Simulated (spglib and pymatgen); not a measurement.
## Li$_{2}$HfO$_{3}$: a form to analyse

This cell was written in a non-standard basis with a shifted origin.

```xyz
12
Lattice="3.5791 0.0000 4.9564 0.8796 4.6591 4.9564 -4.5194 4.6591 4.9564" Properties=species:S:1:pos:R:3 pbc="T T T"
Hf     1.4562     7.2830    12.4388
Hf    -1.2432     8.8408    12.4388
Li     2.3662     5.7324     9.9606
Li     0.5767     5.7324     7.4824
Li    -0.3333     7.2057     9.9606
Li    -3.0328     8.9181     9.9606
O      1.5317     4.0937     8.6297
O     -0.3784     4.0937     6.3351
O      2.3211     2.7120     6.3351
O     -1.3441     5.7324     8.6505
O     -2.9015     5.7324     6.3144
O      0.6521     2.7120     3.6734
```

Problem. Reduce this cell to its standard setting and name the space group.

Solution. Monoclinic, point group 2/m, Pearson symbol mS24; the primitive cell holds 12 atoms. Sites, in one of the equivalent choices of origin:

Space group C2/m (No. 12); a = 5.399 Å, b = 9.318 Å, c = 5.280 Å, α = γ = 90.00°, β = 110.16°

```csv
atom,site,symmetry,x,y,z
Li,4g,2,0.0000,0.1581,0.0000
Li,2b,2/m,0.0000,0.5000,0.0000
Li,2c,2/m,0.5000,0.5000,0.5000
Hf,4h,2,0.5000,0.1664,0.5000
O,8j,1,0.2451,0.3241,0.2685
O,4i,m,0.2763,0.0000,0.2643
```

Coordinates from mp-756597 of the Materials Project (computed, not measured). By spglib and pymatgen, symprec 0.01 Å.
